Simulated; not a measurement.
A run for the program: U-BHLYP/def2-TZVPP on HORu (SMILES [OH][Ru]), 2S+1 = 4, a spin state set in the input, which need not be the lowest. Elements past Kr take the def2 small-core potentials; no spin–orbit coupling.

Input for the program:
```yaml
crystal:
  periodic: [false, false, false]
  atoms:
    - {symbol: Ru, position_ang: [-0.91821315, -0.68177841, -0.89183559]}
    - {symbol: O, position_ang: [0.30522559, -0.09707433, 0.44181193]}
    - {symbol: H, position_ang: [0.57981883, 0.82622434, 0.37970403]}
basis:
  gaussian:
    orbitals: def2-TZVPP
hamiltonian:
  xc: {name: BHLYP}
magnetization: {spin_polarized: true, initial_magnetization: 3}
```

The log:

```
WARN dft: RAYON_NUM_THREADS=1 ignored (pool sized by the plan → 1); use --threads N
Functional definition: BHLYP
integrals: 0.02 GiB planned
669 factors; their error is unknown
mean field: 0.32 GiB planned
mean field evaluation 1: about -4635.6291 eV, gradient 3.6e1 eV
mean field evaluation 2: about -4632.5757 eV, gradient 4.7e1 eV
mean field evaluation 4: about -4640.0118 eV, gradient 2.9e0 eV
mean field evaluation 8: about -4640.0604 eV, gradient 1.9e-1 eV
mean field evaluation 16: about -4640.5462 eV, gradient 8.4e-1 eV
mean field evaluation 32: about -4640.6501 eV, gradient 2.9e-2 eV
mean field evaluation 64: about -4640.4679 eV, gradient 4.9e0 eV
mean field -4640.65921458 eV, -170.5410805840 hartree, gradient 6.7e-6 eV, S^2 3.768966; 5 other end points of the search recorded, 0 dependent functions left out
reference -4640.65934966 eV, -170.5410855481 hartree; 14, 11 occupied and 87, 90 virtual orbitals, 669 factors
Total energy: -4640.65934966 eV, -170.5410855481 hartree
```

Self-consistency was reached.

Cost: about 18 core-seconds (a rough figure).
